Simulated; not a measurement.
Converging zone-centre phonons against the mesh: MgCd (Pm-3m, 2 atoms in the cell)

```
MgCd
1.0
    3.49046     0.00000     0.00000
    0.00000     3.49046     0.00000
    0.00000     0.00000     3.49046
Mg Cd
1 1
Direct
  0.50000   0.50000   0.50000
  0.00000   0.00000   0.00000
```

Method: LDA (PW92), default PAW files made with PBE (plane waves).

Base settings: basis.ecutwfc = 30.9 Ry; kpoints.mp_grid.grid = 10 10 10; hamiltonian.xc = lda; hamiltonian.pseudopotentials = {kind: paw} (the program's default PAW files); scf.occupations.method = fermi_dirac; scf.occupations.width = 0.0073 Ry.

In this ladder: phonons.method = dfpt.

Frequencies are those of the unrelaxed cell, without the LO-TO term of polar crystals.

Only quantities that move along the ladder and can be compared are tabulated.

Core times come from one kind of shared machine, to one figure; runs under 30 s give none.

The starting cell comes from a database of computed structures (which also holds hypothetical and non-ambient phases and stackings), without a prior relaxation at this level. Its lattice was rescaled by up to half a per cent. In the base run, with a pressure of about -4 GPa the cell is away from its equilibrium volume at this level.

| kpoints.mp_grid.grid | highest zone-centre frequency (cm⁻¹) | core time / last (rough) |
|---|---|---|
| 3 3 3 | 168.8 | – |
| 4 4 4 | 164.0 | – |
| 5 5 5 | 161.9 | – |
| 6 6 6 | 163.2 | – |
| 7 7 7 | 161.3 | – |
| 9 9 9 | 161.2 | – |
| 11 11 11 | 161.2 | – |
| 14 14 14 | 161.3 | 0.6 |
| 17 17 17 | 161.4 | 0.9 |
| 21 21 21 | 161.3 | 1 |

Coarsest kpoints.mp_grid.grid that holds the highest zone-centre frequency within 5 cm⁻¹ of the last step, with all finer ones: 4 4 4; the step before is off by 7.5 cm⁻¹.

Keys are those of the program.
